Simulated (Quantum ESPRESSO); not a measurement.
A dielectric-response calculation of BP (F-43m, 2 atoms in the cell) with Quantum ESPRESSO.

Computed with PBE, GBRV 1.5 ultrasoft (PBE) pseudopotentials (plane waves; Quantum ESPRESSO).

```
CELL_PARAMETERS angstrom
     -2.28135     0.00000     2.28135
      0.00000     2.28135     2.28135
     -2.28135     2.28135     0.00000
ATOMIC_POSITIONS crystal
  B  0.00000 0.00000 0.00000
  P  0.25000 0.25000 0.25000
```

Reference input (self-consistent single point, DFT, PBE, plane waves, GBRV 1.5 ultrasoft (PBE) pseudopotentials): ecutwfc = 40 Ry; ecutrho = 200 Ry; occupations = smearing; smearing = fd; degauss = 0.0036749 Ry; potentials = {B: b_pbe_v1.4.uspp.F.UPF, P: p_pbe_v1.5.uspp.F.UPF}; K_POINTS = automatic 9 9 9 0 0 0; conv_thr = 1e-10 Ry. This run's input differs from it in these lines:

```diff
@@ -16,5 +16,4 @@
  ecutrho = 200,
- occupations = 'smearing',
- smearing = 'fd',
- degauss = 0.0036749,
+ occupations = 'fixed',
+ nbnd = 8,
 /
@@ -30,3 +29,3 @@
 K_POINTS {automatic}
-9 9 9  0 0 0
+12 12 12  1 1 1
```

Step 2 (ph.x):

```fortran
phonons at the zone centre
&INPUTPH
 prefix = 'bp',
 outdir = './tmp/',
 tr2_ph = 1.0d-14,
 trans = .false.,
 epsil = .true.,
 zeu = .true.,
/
0.0 0.0 0.0
```

The program printed (abridged):

Output of step 1:

```
     Self-consistent Calculation

     iteration #  1     ecut=    40.00 Ry     beta= 0.70

---- Real-time Memory Report at c_bands before calling an iterative solver
            68 MiB given to the printing process from OS
            30 MiB allocation reported by mallinfo(arena+hblkhd)
------------------

     total energy              =     -21.93618022 Ry
     estimated scf accuracy    <       0.15333547 Ry

     iteration #  2     ecut=    40.00 Ry     beta= 0.70

---- Real-time Memory Report at c_bands before calling an iterative solver
            86 MiB given to the printing process from OS
   [... lines left out ...]

---- Real-time Memory Report at c_bands before calling an iterative solver
            88 MiB given to the printing process from OS
            54 MiB allocation reported by mallinfo(arena+hblkhd)
------------------

     total energy              =     -21.97339445 Ry
     estimated scf accuracy    <          6.5E-10 Ry

     iteration #  8     ecut=    40.00 Ry     beta= 0.70

---- Real-time Memory Report at c_bands before calling an iterative solver
            90 MiB given to the printing process from OS
            54 MiB allocation reported by mallinfo(arena+hblkhd)
------------------
     End of self-consistent calculation

     highest occupied, lowest unoccupied level (ev):     8.9376   10.3743

!    total energy              =     -21.97339445 Ry
     estimated scf accuracy    <          3.9E-11 Ry

     convergence has been achieved in   8 iterations

     Forces acting on atoms (cartesian axes, Ry/au):

     atom    1 type  1   force =    -0.00000000    0.00000000   -0.00000000
     atom    2 type  2   force =     0.00000000    0.00000000    0.00000000

     Total force =     0.000000     Total SCF correction =     0.000000

          total   stress  (Ry/bohr**3)                   (kbar)     P=      -16.97
  -0.00011535   0.00000000   0.00000000          -16.97        0.00        0.00
   0.00000000  -0.00011535  -0.00000000            0.00      -16.97       -0.00
   0.00000000  -0.00000000  -0.00011535            0.00       -0.00      -16.97

   JOB DONE.
```

Output of step 2:

```
     Reading xml data from directory:

     ./tmp/bp.save/

     G-vector sticks info
     --------------------
     sticks:   dense  smooth     PW     G-vecs:    dense   smooth      PW
     Sum         511     421    151                 7727     5577    1139

     Reading collected, re-writing distributed wavefunctions in ./tmp/

     Number and degeneracy of irreps per q-point
       N         xq(1)         xq(2)         xq(3)   N irreps
       1   0.000000000   0.000000000   0.000000000       2
        3   3

     Calculation of q =    0.0000000   0.0000000   0.0000000

     phonons at the zone centre

     bravais-lattice index     =            2
     lattice parameter (alat)  =       8.6223  a.u.
     unit-cell volume          =     160.2516 (a.u.)^3
     number of atoms/cell      =            2
     number of atomic types    =            2
     kinetic-energy cut-off    =      40.0000  Ry
     charge density cut-off    =     200.0000  Ry
     convergence threshold     =      1.0E-14
     beta                      =       0.7000
     number of iterations used =            4
     Exchange-correlation= PBE
                           (   1   4   3   4   0   0   0)

     crystal axes: (cart. coord. in units of alat)
               a(1) = ( -0.5000  0.0000  0.5000 )
               a(2) = (  0.0000  0.5000  0.5000 )
               a(3) = ( -0.5000  0.5000  0.0000 )

     reciprocal axes: (cart. coord. in units 2 pi/alat)
               b(1) = ( -1.0000 -1.0000  1.0000 )
               b(2) = (  1.0000  1.0000  1.0000 )
               b(3) = ( -1.0000  1.0000 -1.0000 )

     Atoms inside the unit cell:

     Cartesian axes

     site n.  atom      mass           positions (alat units)
        1  B      10.8100   tau(    1) = (    0.00000    0.00000    0.00000  )
        2  P      30.9738   tau(    2) = (   -0.25000    0.25000    0.25000  )

     25 Sym.Ops. (with q -> -q+G )

     G cutoff =  376.6273  (   7727 G-vectors)     FFT grid: ( 27, 27, 27)
     number of k points=   182

     ./b_pbe_v1.4.uspp.F.UPF
     Pseudo is Ultrasoft + core correction, Zval =  3.0
     Using radial grid of  781 points,  4 beta functions with:
     Q(r) pseudized with  8 coefficients,  rinner =    1.100   1.100   1.100

     ./p_pbe_v1.5.uspp.F.UPF
     Pseudo is Ultrasoft + core correction, Zval =  5.0
     Using radial grid of  903 points,  6 beta functions with:
     Q(r) pseudized with  8 coefficients,  rinner =    1.300   1.300   1.300
                                                       1.300   1.300

     Mode symmetry, T_d (-43m)  point group:

     Electric field:
     Dielectric constant
     Born effective charges as d Force / d E

     Atomic displacements:
     There are    2 irreducible representations

     Representation     1      3 modes -  To be done

     Representation     2      3 modes -  To be done

     Electric Fields Calculation

      iter #   1   av.it.:   5.6
      thresh= 1.000E-02 alpha_mix =  0.700 |ddv_scf|^2 =  1.235E-07

      iter #   2   av.it.:  13.4
      thresh= 3.515E-05 alpha_mix =  0.700 |ddv_scf|^2 =  3.694E-09

   [... 3 blocks of this kind left out ...]

      iter #   6   av.it.:  12.9
      thresh= 1.966E-08 alpha_mix =  0.700 |ddv_scf|^2 =  1.560E-16

     End of electric fields calculation

          Dielectric constant in cartesian axis

          (       9.162957633       0.000000000      -0.000000000 )
          (      -0.000000000       9.162957633      -0.000000000 )
          (      -0.000000000      -0.000000000       9.162957633 )

          Effective charges (d Force / dE) in cartesian axis without acoustic sum rule applied (asr)

           atom    1  B     Mean Z*:       -0.45759
      Ex  (       -0.45759        0.00000       -0.00000 )
      Ey  (       -0.00000       -0.45759       -0.00000 )
      Ez  (       -0.00000       -0.00000       -0.45759 )
           atom    2  P     Mean Z*:        0.45614
      Ex  (        0.45614       -0.00000       -0.00000 )
      Ey  (       -0.00000        0.45614        0.00000 )
      Ez  (       -0.00000        0.00000        0.45614 )

          Effective charges Sum: Mean:       -0.00144
             -0.00144       -0.00000       -0.00000
             -0.00000       -0.00144       -0.00000
             -0.00000       -0.00000       -0.00144

          Effective charges (d Force / dE) in cartesian axis with asr applied:
           atom    1  B     Mean Z*:       -0.45686
      E*x (       -0.45686        0.00000        0.00000 )
      E*y (        0.00000       -0.45686       -0.00000 )
      E*z (        0.00000       -0.00000       -0.45686 )
           atom    2  P     Mean Z*:        0.45686
      E*x (        0.45686       -0.00000        0.00000 )
      E*y (        0.00000        0.45686        0.00000 )
      E*z (       -0.00000        0.00000        0.45686 )
   JOB DONE.
```

The run converged in 8 iterations. 

Summary of the result:
| Quantity | Result |
|---|---|
| Free energy E − TS | -298.9633 eV |
| Top of the valence band (on the code's own zero) | 8.94 eV |
| Gap on the k-point mesh | 1.44 eV |
| Pressure | -1.70 GPa |
| ε∞ at this k-point mesh, which may be far from converged in small-gap cells (xx, yy, zz) | 9.16, 9.16, 9.16 |
| Born charges at this mesh (mean of the diagonal, e) | B -0.46, P 0.46 |

The starting cell has typed, rounded lattice constants, without a prior relaxation at this level. Its lattice was rescaled by up to half a per cent. The shifted mesh does not hold Γ, so a gap read on it misses any band edge there.
